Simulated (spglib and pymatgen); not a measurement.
Space group P4₂/mnm (No. 136); a = b = 9.3377 Å, c = 4.5087 Å, α = β = γ = 90.00°

```csv
atom,site,symmetry,x,y,z
Na,8i,m..,0.1264,0.6199,0.0000
Na,4f,m.2m,0.1434,0.1434,0.0000
Au,4f,m.2m,0.3823,0.3823,0.0000
O,4g,m.2m,0.1032,0.1032,0.5000
O,8i,m..,0.1689,0.3832,0.0000
```

Primitive lattice vectors (Å):
```
9.3377  0.0000  0.0000
0.0000  9.3377  0.0000
0.0000  0.0000  4.5087
```

Q: Compute the reciprocal basis b1, b2, b3 (a_i·b_j = 2π δ_ij).

A: rows in 1/Å:
```
0.6729  0.0000  0.0000
0.0000  0.6729  0.0000
0.0000  0.0000  1.3936
```

Zone volume 0.6310 Å⁻³.

Q: Reduce the Γ-centred 6×6×10 Monkhorst–Pack mesh by symmetry and time reversal: how many points are left?

A: 60 of 360.

Structure: Materials Project mp-768915, relaxed with DFT. Worked out with spglib and pymatgen to 0.01 Å.
